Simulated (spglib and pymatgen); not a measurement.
Space group Pnnm (No. 58); a = 4.780 Å, b = 5.756 Å, c = 3.581 Å, α = 90.00°, β = 90.00°, γ = 90.00°

| atom | site | symmetry | x | y | z |
|---|---|---|---|---|---|
| Fe | 2a | ..2/m | 0.0000 | 0.0000 | 0.0000 |
| Se | 4g | ..m | 0.2133 | 0.3698 | 0.0000 |

All Fe atoms are moved by 0.15 Å along [111], the rest is kept.

Q: Give the symmetry of the changed crystal and its independent sites.

A: Triclinic, point group 1 (order 1, from 8), Pearson symbol aP6. (No energy is implied.) Sites in one of the equivalent settings:

Space group P1 (No. 1); a = 3.581 Å, b = 4.780 Å, c = 5.756 Å, α = 90.00°, β = 90.00°, γ = 90.00°

```csv
atom,site,symmetry,x,y,z
Fe,1a,1,0.0181,0.0181,0.0181
Fe,1a,1,0.5181,0.5181,0.5181
Se,1a,1,0.0000,0.2133,0.3698
Se,1a,1,0.0000,0.7867,0.6302
Se,1a,1,0.5000,0.7133,0.1302
Se,1a,1,0.5000,0.2867,0.8698
```

Structure: Materials Project mp-760, relaxed with DFT. (spglib and pymatgen; tolerance 0.01 Å.)
